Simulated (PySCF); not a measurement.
Gas-phase reaction: Al(CH3)2Cl + C4H6 (butadiene) → AlH3 + HCl + 2 C3H4 (propyne)

Computed with PySCF and rigid-rotor harmonic-oscillator thermochemistry at 1 bar. † marks an energy on the PBE0/def2-TZVP geometry and frequencies; other levels use their own. MP2 and CCSD(T) freeze the core. 6-31G* has spherical d functions here. All species are closed-shell singlets. B3LYP is the form with VWN-RPA correlation. Al(CH3)2Cl, AlH3: computed as isolated molecules; such fragments, hydroxides, amides, oligomers or adducts are transient or little studied in the gas. MP2 isn't extrapolated to the basis-set limit. CCSD(T) isn't extrapolated to the basis-set limit.

```json
[
 {"level": "B3LYP/def2-TZVP†", "ΔH°(298 K), kJ": "531"},
 {"level": "BLYP/def2-TZVP†", "ΔH°(298 K), kJ": "…"},
 {"level": "CCSD(T)/def2-SVP†", "ΔH°(298 K), kJ": "…"},
 {"level": "HF/6-31G*", "ΔH°(298 K), kJ": "…"},
 {"level": "MP2/def2-SVP†", "ΔH°(298 K), kJ": "534"},
 {"level": "MP2/def2-TZVPP†", "ΔH°(298 K), kJ": "545"},
 {"level": "PBE/def2-SVP", "ΔH°(298 K), kJ": "580"},
 {"level": "PBE0/def2-QZVP†", "ΔH°(298 K), kJ": "578"},
 {"level": "PBE0/def2-TZVP", "ΔH°(298 K), kJ": "…"},
 {"level": "LDA/def2-TZVP†", "ΔH°(298 K), kJ": "626"}
]
```

Question: Complete the blanks.

Answer: 
- BLYP/def2-TZVP†, ΔH°(298 K), kJ: 506
- CCSD(T)/def2-SVP†, ΔH°(298 K), kJ: 534
- HF/6-31G*, ΔH°(298 K), kJ: 527
- PBE0/def2-TZVP, ΔH°(298 K), kJ: 579
